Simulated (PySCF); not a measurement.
Gas-phase reaction: 3 B3O3F3 = 3 BF3 + 3 B2O + 2 O3

Energies from PySCF, thermal terms from the rigid-rotor harmonic-oscillator model, ideal gas at 1 bar. The comparison is the NASA 1993 polynomial table, which mixes measured and estimated data. After a fit of one offset per element over all species, the range-separated, M06-2X, PBE0/def2-QZVP and CCSD(T)/def2-TZVPP enthalpies, where run, lie to one side of the table for B3O3F3 (-22 kJ/mol), B2O (+77 kJ/mol), O3 (+19 kJ/mol): a fault of the table's entry, another state or a shared error of the levels is possible; this was not checked at source. † marks an energy on the PBE0/def2-TZVP geometry and frequencies; other levels use their own. All species are closed-shell singlets. For this reaction the table lies outside the span of B3LYP, M06-2X, MP2, PBE0, r2SCAN, ωB97M-V, ωB97X-V in their largest bases here; which side is off was not settled. Strong static correlation: B2O, O3. The table's entry may be an old estimate for B3O3F3, B2O (not checked at source).

PBE/def2-SVP gives ΔH°(298 K) = 4576.7 kJ.

Problem. What does M06-2X/def2-TZVP† give, and where does the table lie?

Solution. M06-2X/def2-TZVP†: 4783.6 kJ. Table: 4260.8 kJ.
